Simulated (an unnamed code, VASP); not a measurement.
# HfSi2Te2MoAs4 (2H-MoTe2 under HfSi2As4, AA'): VASP beside the unnamed code

Wanted: the spread between two codes on one cell, functional and k mesh. The cell is taken from a series of runs on this material, whose earlier steps may have relaxed, scaled, displaced or heated it; both programs get it as it stands.

Program: the unnamed code. Level of theory: plane waves, with VASP 6.6.1 beside it; PBE, spin-orbit coupling. Results are calculated unless marked as measured.

### Step 1. The starting structure

The cell holds 10 atoms: 2 Te, 1 Mo, 4 As, 2 Si and 1 Hf. Its edges and angles: a = 3.646 Å, b = 3.646 Å, c = 35.410 Å, α = 90.0°, β = 90.0°, γ = 120.0°. Vacuum lies along c.

### Step 2. The unnamed code: single point, PBE, spin-orbit coupling

The unnamed code runs on its fully relativistic PAW (standard-fr) files.

A single point takes one fixed geometry, so differences don't come from the geometry; what else differs is listed under the comparison.

Contents of input.yaml:

```yaml
crystal:
  lattice:
    - [3.6463532311, 0.0, 0.0]
    - [-1.8231766156, 3.1578345293, 0.0]
    - [0.0, 0.0, 35.4104856488]
  atoms:
    - { symbol: Te, position: [0.3333333333, 0.6666666667, 0.2541620041] }
    - { symbol: Mo, position: [0.0, 0.0, 0.3040163496] }
    - { symbol: Te, position: [0.3333333333, 0.6666666667, 0.3538297373] }
    - { symbol: As, position: [0.3333333333, 0.6666666667, 0.4608229841] }
    - { symbol: Si, position: [0.0, 0.0, 0.4919050094] }
    - { symbol: As, position: [0.0, 0.0, 0.5576128247] }
    - { symbol: Hf, position: [0.3333333333, 0.6666666667, 0.6033025292] }
    - { symbol: As, position: [0.0, 0.0, 0.6490614559] }
    - { symbol: Si, position: [0.0, 0.0, 0.714765353] }
    - { symbol: As, position: [0.3333333333, 0.6666666667, 0.7458379959] }
kpoints:
  mp_grid: { grid: [12, 12, 1] }
  band_path:
    path: [[0, 0, 0], [0.5, 0, 0], [0.33333333, 0.33333333, 0], [0, 0, 0]]
    npoints: 16
hamiltonian:
  xc: pbe
  pseudopotentials: { kind: paw_fr }
magnetization:
  noncollinear: true
  spin_orbit: true
scf:
  occupations: { method: fermi_dirac, width: 0.05 }
  convergence: { dr2_threshold: 1.0e-09 }
efield:
  axis: 3
  dipole_correction: true
  ramp_position: 0.97
  ramp_width: 0.06
  amplitude: 0
output:
  write_potential: true
  write_density: true
  volumetric_format: npy
```

Command:

```console
$ dft run input.yaml --threads 4 --pin off --max-ram 12288MiB --backend cpu --events-out ev --progress --plain --runs-dir out
```

Numbers of over 12 decimals in the logs are rounded to 6 here.

Output:

```text
Engine: dft, aarch64-unknown-linux-gnu
Pseudopotentials: kind: paw_fr
Pseudopotential: Te, paw_fr, valence charge 16, recommended cutoff 420 eV (normal), Te.paw#standard-fr
Pseudopotential: Mo, paw_fr, valence charge 14, recommended cutoff 420 eV (normal), Mo.paw#standard-fr
Pseudopotential: As, paw_fr, valence charge 15, recommended cutoff 420 eV (normal), As.paw#standard-fr
Pseudopotential: Si, paw_fr, valence charge 4, recommended cutoff 420 eV (normal), Si.paw#standard-fr
Pseudopotential: Hf, paw_fr, valence charge 26, recommended cutoff 420 eV (normal), Hf.paw#standard-fr
Functional definition: PBE
  parameter kappa = 0.804
  parameter beta = 0.066725
  exchange = pbe_x(kappa = kappa, mu = beta*pi^2/3)
  correlation = pbe_c(beta = beta)
non-collinear run that drives no moment, with spin-orbit: no starting moment large enough to seed its density (crystal.atoms[].spin), no starting occupations that ask for one, no magnetisation constraint and no magnetic field, so the semilocal B_xc is pinned to zero
Crystal: 10 atoms, lattice volume = 407.737 Å³
Basis set: ecut = 420 eV, 7859 PW (Γ)
Bands: 168, of which v1, the nominal top of the filled ones, is band 140 counted from 1 (139 counted from 0)
Symmetry: 6 space group operations + 6 with time reversal
Space group: P3m1 (ITA 156), of the structure as read, at distance tolerance 7.4e-5 Å
k-points: 19 of 144 (time reversal used)
Projection manifold: j_resolved (fully-relativistic pseudo-atomic orbitals)
Non-local potential: Te, projectors of the file, l = 0: 2, l = 1: 4, l = 2: 4, l = 3: 4
Non-local potential: Mo, projectors of the file, l = 0: 3, l = 1: 4, l = 2: 4, l = 3: 2
Non-local potential: As, projectors of the file, l = 0: 2, l = 1: 4, l = 2: 6, l = 3: 2
Non-local potential: Si, projectors of the file, l = 0: 2, l = 1: 4, l = 2: 4
Non-local potential: Hf, projectors of the file, l = 0: 3, l = 1: 4, l = 2: 4, l = 3: 6
PAW form: soft (Blöchl's): semilocal exchange-correlation on the pseudo side does not see the compensation charge
PAW one-centre angular grid: Te, 590 points (default); XC on 64 Gauss nodes
PAW one-centre angular grid: Mo, 590 points (default); XC on 64 Gauss nodes
PAW one-centre angular grid: As, 590 points (default); XC on 64 Gauss nodes
PAW one-centre angular grid: Si, 110 points (default); XC on 64 Gauss nodes
PAW one-centre angular grid: Hf, 590 points (default); XC on 64 Gauss nodes
Initial density: superposition of atomic densities (neutral atoms: chi_scale 0, normalization atom)
Initial wavefunctions: pseudopotential atomic-orbital guess
Functional: x = pbe(κ = 0.804, μ = 0.219515), c = pbe(β = 0.066725)
SCF iter   1: F=—  HF=-55363.382731 eV  |F-HF|=—  |Δ(HF+E_count)|=         —  Δρ=4.03e-2  dr2=8.27e1  dr2_m=0.00e0 (ungated)  ethr=3.10e-3  |M|=0.00e0 ∫|m|=0.00e0 μB  |m|>n=0.0e0 m-floor=0.0e0 τ_xc=0.0e0  β_m=1.00  p=-0.000 e·Å  D=-3.92e-7 V/Å  ΔV_dip=0.00 eV  dr2_dipole=3.50e1  V_vac-E_F(+/−)=6.02/6.02 eV  ⟨swp⟩=7.5  Hψ=15059  notcnv=0  defer=166
efield: sawtooth ramp at fractional position 0.9700 (set: `efield.ramp_position`, or a place that a band, a saddle search or an elastic batch's reference lends), width 0.0600; the density the first Hamiltonian is built on has a dipole p = -0.000 e·Å; the dipole correction subtracts the counter field D = -3.92e-7 V/Å, which shifts the + side's vacuum level by +0.00 eV against the − side's; the planar-averaged density in the ramp window peaks in size at 2.0e-6 e/Å³
preconditioner: auto → LDOS  [metal: Δε(μ)=0.024 eV  Ē_g=9.454 eV  σ=0.050 eV  W_gap=0.12  n_scr=102 (ndim 8)  ℏωp=14.7 eV  f_vac=0.419  D(μ)=5.89/eV (n_scr^D=18)  β→1.0]
spin=Noncollinear: LDOS preconditioning applied to the charge; magnetization (m_x, m_y, m_z) channels mix plain (no charge-response kernel on spin).
SCF iter   2: F=—  HF=-55361.641129 eV  |F-HF|=—  |Δ(HF+E_count)|=    1.74e0  Δρ=1.53e-2  dr2=1.39e0  dr2_m=0.00e0 (ungated)  ethr=3.10e-3  |M|=0.00e0 ∫|m|=0.00e0 μB  |m|>n=0.0e0 m-floor=0.0e0 τ_xc=0.0e0  β_m=0.89  p=0.048 e·Å  D=2.14e-2 V/Å  ΔV_dip=-0.76 eV  dr2_dipole=4.15e-2  V_vac-E_F(+/−)=3.93/4.69 eV  ⟨swp⟩=3.0  Hψ=6648  notcnv=0  defer=346
SCF iter   3: F=—  HF=-55361.779375 eV  |F-HF|=—  |Δ(HF+E_count)|=   1.38e-1  Δρ=1.24e-2  dr2=1.40e0  dr2_m=0.00e0 (ungated)  ethr=9.91e-4  |M|=0.00e0 ∫|m|=0.00e0 μB  |m|>n=0.0e0 m-floor=0.0e0 τ_xc=0.0e0  β_m=0.67  p=-0.076 e·Å  D=-3.38e-2 V/Å  ΔV_dip=1.20 eV  dr2_dipole=1.14e-1  V_vac-E_F(+/−)=5.59/4.39 eV  ⟨swp⟩=4.6  Hψ=7829  notcnv=0  defer=338
SCF iter   4: F=—  HF=-55361.504144 eV  |F-HF|=—  |Δ(HF+E_count)|=   2.75e-1  Δρ=6.21e-3  dr2=1.63e0  dr2_m=0.00e0 (ungated)  ethr=9.91e-4  |M|=0.00e0 ∫|m|=0.00e0 μB  |m|>n=0.0e0 m-floor=0.0e0 τ_xc=0.0e0  β_m=0.44  p=0.043 e·Å  D=1.90e-2 V/Å  ΔV_dip=-0.67 eV  dr2_dipole=1.34e-1  V_vac-E_F(+/−)=4.92/5.59 eV  ⟨swp⟩=3.8  Hψ=6766  notcnv=0  defer=320
[...]
SCF converged after 18 iterations
Magnetization: |M| = 0.0000 μB,  M = (+0.0000, +0.0000, +0.0000) μB
Absolute magnetization: 0.0000 μB (∫|m|)
  site 0: m = (+0.0000, +0.0000, +0.0000) μB, |m| = 0.0000 μB  (R = 1.13 Å)
  site 1: m = (+0.0000, +0.0000, +0.0000) μB, |m| = 0.0000 μB  (R = 1.13 Å)
  site 2: m = (+0.0000, +0.0000, +0.0000) μB, |m| = 0.0000 μB  (R = 1.13 Å)
  site 3: m = (+0.0000, +0.0000, +0.0000) μB, |m| = 0.0000 μB  (R = 0.98 Å)
  site 4: m = (+0.0000, +0.0000, +0.0000) μB, |m| = 0.0000 μB  (R = 0.96 Å)
  site 5: m = (+0.0000, +0.0000, +0.0000) μB, |m| = 0.0000 μB  (R = 0.96 Å)
  site 6: m = (+0.0000, +0.0000, +0.0000) μB, |m| = 0.0000 μB  (R = 1.10 Å)
  site 7: m = (+0.0000, +0.0000, +0.0000) μB, |m| = 0.0000 μB  (R = 0.96 Å)
  site 8: m = (+0.0000, +0.0000, +0.0000) μB, |m| = 0.0000 μB  (R = 0.96 Å)
  site 9: m = (+0.0000, +0.0000, +0.0000) μB, |m| = 0.0000 μB  (R = 0.98 Å)
Free energy (F): -55361.351163 eV
Harris-Foulkes:  -55361.351163 eV  (|F-HF|=6.55e-11)
Internal energy: -55361.337971 eV  (E = F + TS)
E sigma→0 (E₀):  -55361.344567 eV
Entropy (-TS):   -0.013192 eV (-1.319 meV/atom)
Fermi energy:    3.949152 eV
Dipole field:    D = -0.004369 V/Å  (p = -0.009845 e·Å, saw-weighted, corrected)
Work function:   Φ+ = 4.8578 eV   Φ− = 4.7031 eV
Levels:          The Fermi level and band energies are counted from a zero that moves with the ramp; work functions are not
--- Per-component energies (eV) ---
  E_band       = -2635.382472
  E_kinetic    = 1724.053378
  E_local      = -202341.467235  (includes V_loc(G=0)·N_el)
  E_nonlocal   = -4351.169653
  E_hartree    = 101004.038570
  E_xc         = -1160.625230
  E_vxc        = -1115.957633  (∫ρ·V_xc dr)
  E_paw        = -27847.328722  (= ΣΔE_a)
  E_vpaw       = 1440.972729  (= ΣTr[D̂ρ^β])
  E_aug_tail   = -0.000316  (compensation charges beyond the density's cutoff)
  E_efield     = 0.000022  (sawtooth field / dipole correction)
  E_vefield    = 0.107826  (∫n·V_field dr)
  E_ewald      = 77611.161216
  E_smearing   = -0.013192  (= −TS)
  E_closure    = -0.000000  (closes the sum)
  Σ components = -55361.351163   (vs F -55361.351163, Δ=0.00e0)
--- Band table (eV; the first three rows and the last of 19) ---
  k-point 0: bands = [... 136 lower, 4.0510, 4.0510, 4.3135, 4.3135, 4.6540, 4.6540, 6.0479, 6.0479, ... 24 higher]
  k-point 1: bands = [... 136 lower, 3.8548, 3.8569, 4.1053, 4.1056, 4.6852, 4.6955, 6.0278, 6.0312, ... 24 higher]
  k-point 2: bands = [... 136 lower, 3.3977, 3.4640, 3.7023, 3.7026, 4.5680, 4.5755, 5.5923, 5.6012, ... 24 higher]
  k-point 18: bands = [... 136 lower, 3.0799, 3.1678, 3.5528, 3.7668, 4.5186, 4.5459, 5.0675, 5.1969, ... 24 higher]
```

Elapsed: 11 min, on 4 threads of Arm Neoverse V1, shared host; peak memory 5.8 GiB.

[end of part 1 of 2]

[Lines on the potential files, build, host, timing and source positions are cut from VASP's logs without a mark.]

[Logs are printed without paths, hosts, clocks, repeated set-up lines and the standing remarks that a program may print on its own settings, such as how far it seeks lower states.]

[Hosts, paths, dates, database ids (printed as entryN), source tags and the programs' standing remarks are cut or masked in the printed files.]

[VASP runs that did not converge can be left out without a line of their own.]
